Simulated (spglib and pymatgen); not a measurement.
The cell below is in an arbitrary setting: basis, origin, orientation and order of atoms are not standard.

```yaml
crystal:
  lattice:
    - [-1.90600, -6.06740, -6.97611]
    - [1.96113, -12.13481, -6.97611]
    - [-1.96113, 0.00000, 6.97611]
  atoms:
    - { symbol: Cs, position: [0.77283, 0.34744, 0.20541] }
    - { symbol: Cs, position: [0.25763, 0.60504, 0.62375] }
    - { symbol: Cs, position: [0.51523, 0.77482, 0.21316] }
    - { symbol: Cs, position: [0.51523, 0.71683, 0.65517] }
    - { symbol: Cs, position: [0.51523, 0.17766, 0.61600] }
    - { symbol: Cs, position: [0.51523, 0.23565, 0.17399] }
    - { symbol: Ga, position: [0.83111, 0.81830, 0.92289] }
    - { symbol: Ga, position: [0.19935, 0.13418, 0.90627] }
    - { symbol: O, position: [0.96641, 0.12515, 0.78056] }
    - { symbol: O, position: [0.96641, 0.37615, 0.03156] }
    - { symbol: O, position: [0.70951, 0.87910, 0.14015] }
    - { symbol: O, position: [0.32095, 0.07338, 0.68901] }
    - { symbol: O, position: [0.06405, 0.82733, 0.04860] }
    - { symbol: O, position: [0.06405, 0.57633, 0.79760] }
```

What is the symmetry of this crystal? Give space group, standard cell and sites.

Monoclinic, point group 2/m, Pearson symbol mS28; the primitive cell holds 14 atoms. Sites, in one of the equivalent choices of origin:

Space group C2/m (No. 12); a = 7.7343 Å, b = 12.1348 Å, c = 7.2465 Å, α = γ = 90.00°, β = 105.70°

```json
[
 {"atom": "Cs", "site": "4i", "symmetry": "m", "x": "0.1288", "y": "0.5000", "z": "0.3380"},
 {"atom": "Cs", "site": "4h", "symmetry": "2", "x": "0.5000", "y": "0.2986", "z": "0.5000"},
 {"atom": "Cs", "site": "4g", "symmetry": "2", "x": "0.0000", "y": "0.2594", "z": "0.0000"},
 {"atom": "Ga", "site": "4i", "symmetry": "m", "x": "0.1579", "y": "0.0000", "z": "0.1496"},
 {"atom": "O", "site": "4i", "symmetry": "m", "x": "0.0971", "y": "0.0000", "z": "0.8716"},
 {"atom": "O", "site": "8j", "symmetry": "1", "x": "0.2744", "y": "0.1255", "z": "0.2659"}
]
```

The structure is the DFT-relaxed one (GGA, GGA+U or r2SCAN) of Materials Project entry mp-1178422. (spglib and pymatgen; tolerance 0.01 Å.)
